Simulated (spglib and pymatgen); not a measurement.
# Ho structure problem

A powder of Ho is cubic.

Simulated powder pattern, Ag Kα, λ = 0.560885 Å (kinematic, ideal powder, no thermal factors, no anomalous dispersion; the 18 strongest lines at most, above 1 %, up to 2θ = 30°):

```csv
2θ (°),I/Imax (%)
11.18,100
12.91,53
18.30,42
21.49,53
22.46,15
25.99,7.4
28.37,22
29.12,20
```

### Question
Index the lines and give the lattice centring and cell parameters.

### Answer
With 1/d² = (h² + k² + l²)/a², the values of sin²θ stand in the ratios 3 : 4 : 8 : 11 : 12 : 16 : 19 : 20. Centring F, a = b = c = 4.9885 Å, α = β = γ = 90.00°. Lines: 11.18° (111), 12.91° (200), 18.30° (220), 21.49° (311), 22.46° (222), 25.99° (400), 28.37° (331), 29.12° (420). The structure behind the pattern has space group Fm-3m (No. 225); the lines alone need not fix it.

The structure is the DFT-relaxed one (GGA, GGA+U or r2SCAN) of Materials Project entry mp-10765. Analysis: spglib and pymatgen, 0.01 Å.
